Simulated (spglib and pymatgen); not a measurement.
```yaml
crystal:
  lattice:
    - [-3.86491, 3.86491, 3.86491]
    - [3.86491, -3.86491, 3.86491]
    - [3.86491, 3.86491, -3.86491]
  atoms:
    - { symbol: Eu, position: [0.50000, 0.50000, 0.00000] }
    - { symbol: Eu, position: [0.00000, 0.50000, 0.50000] }
    - { symbol: Eu, position: [0.50000, 0.00000, 0.50000] }
    - { symbol: Ge, position: [0.00000, 0.37768, 0.00000] }
    - { symbol: Ge, position: [0.62232, 0.62232, 0.62232] }
    - { symbol: Ge, position: [0.37768, 0.00000, 0.00000] }
    - { symbol: Ge, position: [0.00000, 0.00000, 0.37768] }
    - { symbol: Ir, position: [0.00000, 0.73618, 0.00000] }
    - { symbol: Ir, position: [0.26382, 0.26382, 0.26382] }
    - { symbol: Ir, position: [0.73618, 0.00000, 0.00000] }
    - { symbol: Ir, position: [0.00000, 0.00000, 0.73618] }
```

**Question.** Compute the reciprocal basis b1, b2, b3 (a_i·b_j = 2π δ_ij).

**Answer.** rows in 1/Å:
```
0.0000  0.8129  0.8129
0.8129  0.0000  0.8129
0.8129  0.8129  0.0000
```

Zone volume 1.074 Å⁻³.

**Question.** How many irreducible k-points remain of a Γ-centred 4×4×4 mesh, with time reversal?

**Answer.** 8 of 64.

**Question.** Which high-symmetry points and path would a band plot use?

**Answer.** Several could match; the one computed here: the path of Hinuma et al. (seekpath, lattice type cI1): Γ–H, H–N, N–Γ, Γ–P, P–H, P–N.

| point | k1 | k2 | k3 |
|---|---|---|---|
| Γ | 0.0000 | 0.0000 | 0.0000 |
| H | 0.5000 | -0.5000 | 0.5000 |
| N | 0.0000 | 0.0000 | 0.5000 |
| P | 0.2500 | 0.2500 | 0.2500 |

Structure: Materials Project mp-1095238, relaxed with DFT. (spglib and pymatgen; tolerance 0.01 Å.)
